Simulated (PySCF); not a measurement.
Gas-phase reaction: H2S2 + 6 F2 → 2 SF5 + 2 HF

Computed with PySCF (xtb for GFN2) and rigid-rotor harmonic-oscillator thermochemistry at 1 bar. † marks an energy on the PBE0/def2-TZVP geometry and frequencies; other levels use their own. CCSD(T) freezes the core. Open shells (unrestricted): SF5 (multiplicity 2); the rest are closed-shell singlets. GFN2 has no spin-polarisation term. No R ln 2 is added for the mirror-image form of H2S2. CCSD(T) isn't extrapolated to the basis-set limit. The harmonic model lacks anharmonicity and excited electronic states, which grow with temperature; levels with a mode under 35 cm⁻¹ are left out. Internal rotation in H2S2 is treated as a harmonic vibration of one conformer, which makes the entropy rough.

| level | ΔE electronic, kJ | ΔH°(298 K), kJ | ΔS°(298 K), J/K | ΔG°(2000 K), kJ |
|---|---|---|---|---|
| BLYP/def2-TZVP† | -2119 | -2089 | -499 | -1145 |
| CCSD(T)/def2-SVP† | -1900 | -1870 | -499 | -927 |
| GFN2-xTB | -2511 | -2485 | -436 | -1678 |
| PBE0/def2-SVP† | -2077 | -2047 | -499 | -1103 |
| ωB97M-V/def2-TZVP† | -2317 | -2287 | -499 | -1344 |
| ωB97X-V/def2-TZVP† | -2311 | -2281 | -499 | -1337 |
ΔH° is lowest at GFN2-xTB and highest at CCSD(T)/def2-SVP†. No reference value is set beside these.
